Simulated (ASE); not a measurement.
Total g(r) from a molecular-dynamics run. Calculation: ASE with the machine-learned potential CHGNet 0.3.0.

```
r (Å) | g(r)
     1.02 |  0.00
     1.14 |  0.00
     1.26 |  0.00
     1.38 |  0.00
     1.50 |  0.00
     1.62 |  0.00
     1.74 |  0.05
     1.86 | ############################## 5.46
     1.98 | ############ 2.13
     2.10 |  0.01
     2.22 |  0.00
     2.34 |  0.00
     2.46 |  0.00
     2.58 |  0.00
     2.70 |  0.00
     2.82 |  0.00
     2.94 | ## 0.40
     3.06 | ############################# 5.24
     3.18 | ################### 3.51
     3.30 | # 0.24
     3.42 |  0.07
     3.54 | ######## 1.48
     3.66 | ############### 2.77
     3.78 | ### 0.46
     3.90 |  0.01
     4.02 |  0.00
     4.14 |  0.01
     4.26 | ## 0.45
     4.38 | ############# 2.32
     4.50 | ######## 1.42
     4.62 | ## 0.30
```

Task: Which system gave this curve?
A. SiC (wurtzite; 2H polytype), crystal, 286 K
B. CoSi2 (fluorite type), crystal, 1226 K
C. BeS (zinc blende), crystal, 307 K
D. GaCuSe2 (I-42d), crystal, 542 K

Result: A, SiC (wurtzite; 2H polytype), crystal, 286 K
